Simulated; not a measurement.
DFT, PBE, plane waves, the program's default PAW files: diamond-structure Si with a vacancy, atoms displaced (Si63), unrelaxed at the host's lattice constant, 63 atoms. Basis and mesh were picked for this test and aren't claimed converged.

```yaml
cell: 10.86, 10.86, 10.86 Å; 90, 90, 90°
distance_to_the_nearest_atom: 2.25 to 2.36 Å
task: single point
k mesh: 2×2×2
hamiltonian.xc: pbe
kind_of_files: paw
scf.occupations.method: gaussian
scf.occupations.width: 0.05 eV
output.forces: true
accuracy: medium (default)
basis.precision: auto (default)
basis.xc_grid: 2 (default)
scf.eigensolver.kind: auto (default)
scf.mixing.algorithm: auto (default)
scf.mixing.preconditioner: auto (default)
scf.convergence.dr2_threshold: 1e-06 (default)
scf.lower_state_search: light (default)
k-points after symmetry: 8
bands_at_the_start: 189
electrons: 252
plane waves at Γ: 25173
cutoff (eV): 420
FFT grid: 75×75×75
symmetry_operations: 1
```

Machine: one whole node, Arm Neoverse V2, 96 cores on 1 socket, no SMT, 1 L3 cache group; 94 cores' worth of CPU time may be used.

Times are wall-clock medians of two to five repeats, from the common launch until the last copy ends, with nothing else on the machine. Processes are pinned to neighbouring cores unless said otherwise. The build: release build for Arm (Neoverse V2), one process with threads; another build can shift the numbers. Scratch files lie in a memory file system.

Ways to fill 88 cores (the node offers 329 GiB):
- 11 copies of 8 threads, --max-ram 21504MiB
- 4 copies of 22 threads, --max-ram 61440MiB
- 22 copies of 4 threads, --max-ram 10240MiB
- 8 copies of 11 threads, --max-ram 30720MiB
- 2 copies of 44 threads, --max-ram 122880MiB
- 88 threads, --max-ram 200GiB

**Question.** For throughput over a long queue of such jobs, how should the node be filled?

**Answer.** 11 copies of 8 threads, --max-ram 21504MiB: 2000 jobs an hour; within 8 % of it: 8 copies of 11 threads, --max-ram 30720MiB; 22 copies of 4 threads, --max-ram 10240MiB. At the low end 88 threads, --max-ram 200GiB gives 1300. One job is done soonest with 88 threads, --max-ram 200GiB (2.7 s against 20 s).

```csv
way,time till all copies end,jobs an hour,"memory in all, scratch files included"
"11 copies of 8 threads, --max-ram 21504MiB",20 s,2000,110 GiB
"8 copies of 11 threads, --max-ram 30720MiB",15 s,2000,76 GiB
"22 copies of 4 threads, --max-ram 10240MiB",40 s,2000,130 GiB
"4 copies of 22 threads, --max-ram 61440MiB",8.1 s,1800,39 GiB
"2 copies of 44 threads, --max-ram 122880MiB",4.8 s,1500,20 GiB
"88 threads, --max-ram 200GiB",2.7 s,1300,11 GiB
```

Keys are those of the program.
